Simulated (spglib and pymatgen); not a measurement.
```yaml
crystal:
  lattice:
    - [0.00000, 3.45539, 3.45539]
    - [3.45539, 0.00000, 3.45539]
    - [3.45539, 3.45539, 0.00000]
  atoms:
    - { symbol: Tb, position: [0.00000, 0.00000, 0.00000] }
    - { symbol: Ni, position: [0.37597, 0.37597, 0.37597] }
    - { symbol: Ni, position: [0.87209, 0.37597, 0.37597] }
    - { symbol: Ni, position: [0.37597, 0.87209, 0.37597] }
    - { symbol: Ni, position: [0.37597, 0.37597, 0.87209] }
    - { symbol: Au, position: [0.75000, 0.75000, 0.75000] }
```

**Question.** Write the same structure as an XYZ file.

**Answer.** 
```xyz
6
Lattice="0.0000 3.4554 3.4554 3.4554 0.0000 3.4554 3.4554 3.4554 0.0000" Properties=species:S:1:pos:R:3 pbc="T T T"
Tb     0.0000     0.0000     0.0000
Ni     2.5982     2.5982     2.5982
Ni     2.5982     4.3125     4.3125
Ni     4.3125     2.5982     4.3125
Ni     4.3125     4.3125     2.5982
Au     5.1831     5.1831     5.1831
```

Coordinates from mp-1077552 of the Materials Project (computed, not measured). Analysis: spglib and pymatgen, 0.01 Å.
